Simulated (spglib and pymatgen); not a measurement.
**Ca3BiN in Pm-3m**

Space group Pm-3m (No. 221); a = b = c = 4.900 Å, α = β = γ = 90.00°

```tsv
atom	site	symmetry	x	y	z
Ca	3c	4/mm.m	0.0000	0.5000	0.5000
Bi	1a	m-3m	0.0000	0.0000	0.0000
N	1b	m-3m	0.5000	0.5000	0.5000
```

In a 2×2×2 supercell of the conventional cell, repeated periodically, the N atom at (0.5000, 0.5000, 0.5000) of the first cell is replaced by Sc; no atom relaxes.

**Question.** Which space group has the crystal after this change?

**Answer.** Cubic, point group m-3m (order 48, from 48), Pearson symbol cP40. Geometry alone; nothing is said of energy. Sites in one of the equivalent settings:

Space group Pm-3m (No. 221); a = b = c = 9.801 Å, α = β = γ = 90.00°

```tsv
atom	site	symmetry	x	y	z
Ca	6e	4m.m	0.0000	0.0000	0.2500
Ca	12h	mm2..	0.0000	0.2500	0.5000
Ca	6f	4m.m	0.2500	0.5000	0.5000
Bi	8g	.3m	0.2500	0.2500	0.2500
Sc	1a	m-3m	0.0000	0.0000	0.0000
N	3d	4/mm.m	0.0000	0.0000	0.5000
N	3c	4/mm.m	0.0000	0.5000	0.5000
N	1b	m-3m	0.5000	0.5000	0.5000
```

Coordinates from mp-31149 of the Materials Project (computed, not measured). (spglib and pymatgen; tolerance 0.01 Å.)
